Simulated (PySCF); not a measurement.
Gas-phase reaction: 3 GaH(CH3)2 + C6H6 = 3 GaH + 3 C4H8 (cyclic)

Method: PySCF energies plus ideal-gas RRHO corrections (1 bar). † marks an energy on the PBE0/def2-TZVP geometry and frequencies; other levels use their own. CCSD(T) freezes the core. All species are closed-shell singlets. Ga: all electrons, no relativistic terms. GaH(CH3)2, GaH: computed as isolated molecules; such fragments, hydroxides, amides, oligomers or adducts are transient or little studied in the gas. CCSD(T) isn't extrapolated to the basis-set limit.

PBE0/def2-SVP† gives ΔH°(298 K) = 490 kJ.

Problem. What do CCSD(T)/def2-SVP†, PBE0/def2-TZVP, BLYP/def2-TZVP† give?

Solution. CCSD(T)/def2-SVP†: 474 kJ; PBE0/def2-TZVP: 519 kJ; BLYP/def2-TZVP†: 509 kJ. For scale, ΔH°(298 K) is 490 kJ at this level, 514 kJ at ωB97M-V/def2-TZVP†, and runs from 431 to 634 kJ over the 17 levels computed.
